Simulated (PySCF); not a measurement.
Gas-phase reaction: 2 BrF = Br2 + 2 F

Method: PySCF energies plus ideal-gas RRHO corrections (1 bar). † marks an energy on the PBE0/def2-TZVP geometry and frequencies; other levels use their own. CCSD(T) freezes the core. 6-31G* has spherical d functions here. Open shells (unrestricted): F (multiplicity 2); the rest are closed-shell singlets. Spin-orbit splitting is ignored; it lowers the true energy and changes the entropy of F. B3LYP is the form with VWN-RPA correlation. Br: all electrons, no relativistic terms. CCSD(T) isn't extrapolated to the basis-set limit.

| level | ΔH°(298 K), kJ |
|---|---|
| B3LYP/6-31G* | 292 |
| B3LYP/def2-TZVP† | … |
| CCSD(T)/def2-TZVPP† | … |
| HF/def2-TZVP† | 16 |
| PBE/def2-TZVP† | … |
| PBE0/def2-TZVP | 287 |
| LDA/def2-TZVP† | 472 |

Problem. Some entries are withheld; supply them.

Solution. 
- B3LYP/def2-TZVP†, ΔH°(298 K), kJ: 305
- CCSD(T)/def2-TZVPP†, ΔH°(298 K), kJ: 283
- PBE/def2-TZVP†, ΔH°(298 K), kJ: 359
